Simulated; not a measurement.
Space group F-43m (No. 216); a = 4.5639 Å, b = 4.5639 Å, c = 4.5639 Å, α = 90.00°, β = 90.00°, γ = 90.00°

```tsv
atom	site	symmetry	x	y	z
O	4d	-43m	0.7500	0.7500	0.7500
Mg	4a	-43m	0.0000	0.0000	0.0000
```

The cell is strained by +2 % along [111]; perpendicular directions and fractional coordinates are kept.

Question: What space group results, and how do the sites split?

Answer: Trigonal, point group 3m (order 6, from 24), Pearson symbol hR2. (No energy is implied.) Sites in one of the equivalent settings:

Space group R3m, hexagonal axes (No. 160); a = b = 3.2272 Å, c = 8.0630 Å, α = β = 90.00°, γ = 120.00°

```json
[
 {"atom": "O", "site": "3a", "symmetry": "3m", "x": "0.0000", "y": "0.0000", "z": "0.2500"},
 {"atom": "Mg", "site": "3a", "symmetry": "3m", "x": "0.0000", "y": "0.0000", "z": "0.0000"}
]
```

Relaxed structure: r2SCAN, not spin-polarised, no dispersion term. The cell is a decorated prototype, which may or may not be a known phase. Worked out with spglib and pymatgen to 0.01 Å.
